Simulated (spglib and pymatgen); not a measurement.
Space group Fmm2 (No. 42); a = 3.344 Å, b = 22.862 Å, c = 5.791 Å, α = β = γ = 90.00°

| atom | site | symmetry | x | y | z |
|---|---|---|---|---|---|
| Ta | 4a | mm2 | 0.0000 | 0.0000 | 0.9244 |
| S | 8c | m.. | 0.0000 | 0.0678 | 0.2578 |

Compute the powder pattern for Cu Kα radiation (λ = 1.54184 Å).

Simulated powder pattern, Cu Kα, λ = 1.54184 Å (kinematic, ideal powder, no thermal factors, no anomalous dispersion; the 30 strongest lines at most, above 1 %, up to 2θ = 90°):

```csv
2θ (°),d (Å),I/Imax (%),hkl
7.73,11.431,100,(020)
15.50,5.716,12,(040)
23.35,3.810,2.4,(060)
30.88,2.896,2.1,(002)
31.13,2.873,8.3,(111)
31.30,2.858,1.1,(080)
31.88,2.807,4.1,(022)
33.09,2.707,8.3,(131)
34.73,2.583,4.3,(042)
36.74,2.446,8.6,(151)
39.07,2.306,4.1,(062)
39.41,2.286,1.0,(0 10 0)
41.69,2.167,7.3,(171)
44.54,2.034,3.0,(082)
47.62,1.910,4.6,(191)
47.74,1.905,1.1,(0 12 0)
50.89,1.794,1.7,(0 10 2)
54.33,1.688,2.4,(1 11 1)
55.08,1.667,3.8,(113)
55.56,1.654,1.6,(220)
56.34,1.633,3.4,(133)+(0 14 0)
58.81,1.570,1.3,(153)
61.71,1.503,1.3,(1 13 1)
64.92,1.436,1.7,(222)+(024)
66.64,1.403,2.0,(242)+(044)
69.45,1.353,2.3,(262)+(064)
73.30,1.292,2.1,(282)+(084)
78.14,1.223,1.4,(2 10 2)+(0 10 4)
79.02,1.212,1.2,(1 13 3)
86.39,1.126,1.2,(1 15 3)
```

The structure is the DFT-relaxed one (GGA, GGA+U or r2SCAN) of Materials Project entry mp-1411. Analysis: spglib and pymatgen, 0.01 Å.
